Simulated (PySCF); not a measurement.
Gas-phase reaction: SnCl3 + 3 H + SnHCl = 2 SnH2Cl2

Computed with PySCF (xtb for GFN2) and rigid-rotor harmonic-oscillator thermochemistry at 1 bar. † marks an energy on the PBE0/def2-TZVP geometry and frequencies; other levels use their own. MP2 freezes the core. Open shells (unrestricted): SnCl3 (multiplicity 2), H (multiplicity 2); the rest are closed-shell singlets. GFN2 has no spin-polarisation term. B3LYP is the form with VWN-RPA correlation. Sn: scalar-relativistic def2 core potential, no spin-orbit coupling. SnCl3, SnHCl, SnH2Cl2: computed as isolated molecules; such fragments, hydroxides, amides, oligomers or adducts are transient or little studied in the gas. MP2 isn't extrapolated to the basis-set limit; its ΔH°(298 K) is -721.6 kJ in def2-SVP and -738.8 kJ in def2-TZVPP. The harmonic model lacks anharmonicity and excited electronic states, which grow with temperature; levels with a mode under 35 cm⁻¹ are left out. Soft modes under 120 cm⁻¹ make the harmonic entropy rough for SnCl3, SnH2Cl2.

ΔH° and ΔS° at 298 K: B3LYP/def2-TZVP† -729 kJ, -340 J/K; BLYP/def2-TZVP† -689 kJ, -340 J/K; GFN2-xTB -637 kJ, -342 J/K; M06-2X/def2-TZVP† -742 kJ, -340 J/K; MP2/def2-TZVPP† -739 kJ, -340 J/K.

Task: With the heat capacities included, give log10 K (1 bar) at 500, 600, 1400, 1800, 2500 K from B3LYP/def2-TZVP†, BLYP/def2-TZVP†, GFN2-xTB, M06-2X/def2-TZVP†, MP2/def2-TZVPP†.

Result: 
| T (K) | B3LYP/def2-TZVP† | BLYP/def2-TZVP† | GFN2-xTB | M06-2X/def2-TZVP† | MP2/def2-TZVPP† |
|---|---|---|---|---|---|
| 500 | 58.2 | 54.0 | 48.6 | 59.5 | 59.2 |
| 600 | 45.4 | 41.9 | 37.4 | 46.5 | 46.3 |
| 1400 | 8.6 | 7.1 | 5.3 | 9.1 | 9.0 |
| 1800 | 2.5 | 1.3 | 0.0 | 2.9 | 2.8 |
| 2500 | -3.5 | -4.3 | -5.2 | -3.2 | -3.3 |
